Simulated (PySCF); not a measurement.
Gas-phase reaction: 2 Ge2H6 ⇌ GeH4 + Ge3H8

Computed with PySCF and rigid-rotor harmonic-oscillator thermochemistry at 1 bar. † marks an energy on the PBE0/def2-TZVP geometry and frequencies; other levels use their own. 6-31G* has spherical d functions here. All species are closed-shell singlets. B3LYP is the form with VWN-RPA correlation. Ge: all electrons, no relativistic terms. The harmonic model lacks anharmonicity and excited electronic states, which grow with temperature; levels with a mode under 35 cm⁻¹ are left out. Internal rotation in Ge2H6, Ge3H8 is treated as a harmonic vibration of one conformer, which makes the entropy rough.

ΔH° and ΔS° at 298 K: B3LYP/def2-TZVP† -2 kJ, 4 J/K; HF/6-31G* -2 kJ, 5 J/K; PBE/def2-SVP -3 kJ, 4 J/K; PBE/def2-TZVP† -3 kJ, 4 J/K; PBE0/def2-SVP† -3 kJ, 4 J/K.

Problem. With the heat capacities included, give log10 K (1 bar) at 600, 1200, 1400, 1600, 2000 K from B3LYP/def2-TZVP†, HF/6-31G*, PBE/def2-SVP, PBE/def2-TZVP†, PBE0/def2-SVP†.

Solution. 
| T (K) | B3LYP/def2-TZVP† | HF/6-31G* | PBE/def2-SVP | PBE/def2-TZVP† | PBE0/def2-SVP† |
|---|---|---|---|---|---|
| 600 | 0.4 | 0.4 | 0.5 | 0.5 | 0.5 |
| 1200 | 0.3 | 0.3 | 0.4 | 0.3 | 0.4 |
| 1400 | 0.3 | 0.3 | 0.3 | 0.3 | 0.3 |
| 1600 | 0.3 | 0.3 | 0.3 | 0.3 | 0.3 |
| 2000 | 0.3 | 0.3 | 0.3 | 0.3 | 0.3 |
